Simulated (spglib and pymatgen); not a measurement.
Data:

```
Ta4S9Br8
1.0
   -6.55302     6.55302     3.57811
    6.55302    -6.55302     3.57811
    6.55302     6.55302    -3.57811
Ta S Br
4 9 8
Direct
  0.06582   0.24488   0.17906
  0.88676   0.06582   0.82094
  0.06582   0.88676   0.82094
  0.24488   0.06582   0.17906
  0.26219   0.87775   0.00000
  0.26219   0.26219   0.38444
  0.87775   0.26219   0.00000
  0.87775   0.87775   0.61556
  0.69573   0.69573   0.73470
  0.96103   0.69573   0.00000
  0.96103   0.96103   0.26530
  0.69573   0.96103   0.00000
  0.17152   0.17152   0.00000
  0.40283   0.17508   0.77225
  0.63058   0.40283   0.22775
  0.40283   0.63058   0.22775
  0.17508   0.40283   0.77225
  0.92818   0.28145   0.35327
  0.57491   0.92818   0.64673
  0.92818   0.57491   0.64673
  0.28145   0.92818   0.35327
```

Question: Find the space group, the conventional cell and the occupied Wyckoff positions.

Answer: Tetragonal, point group 4mm, Pearson symbol tI42; the primitive cell holds 21 atoms. Sites, in one of the equivalent choices of origin:

Space group I4mm (No. 107); a = 13.1060 Å, b = 13.1060 Å, c = 7.1562 Å, α = 90.00°, β = 90.00°, γ = 90.00°

```csv
atom,site,symmetry,x,y,z
Ta,8d,.m.,0.0000,0.1791,0.9342
S,8c,..m,0.3078,0.3078,0.4300
S,8c,..m,0.1326,0.1326,0.1716
S,2a,4mm,0.0000,0.0000,0.8285
Br,8d,.m.,0.0000,0.2277,0.5972
Br,8d,.m.,0.0000,0.3533,0.0718
```

Structure: Materials Project mp-559724, relaxed with DFT. (spglib and pymatgen; tolerance 0.01 Å.)
